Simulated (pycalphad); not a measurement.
All values are pycalphad results on the COST 507 light-alloy database (1999) (1 atm), not direct measurements. These are 1990s assessments: newer ones move some temperatures and phases. Phase fractions are per mole of atoms.

Give the equilibrium state of Sn-2.08Al (at.%) at 380 K.


```
T = 380.00 K, P = 101325 Pa, N = 1 mol of atoms
G = -19555 J/mol, H = 2297 J/mol, S = 57.50 J/(mol K)  (SER reference)
chemical potentials (J/mol): Sn -19736, Al -11009
phase             fraction      x(Sn)      x(Al)
BCT_A5              0.9807     0.9985     0.0015
FCC_A1              0.0193   7.87e-07     1.0000
```

FCC_A1 is fcc; BCT_A5 is bct (Sn).
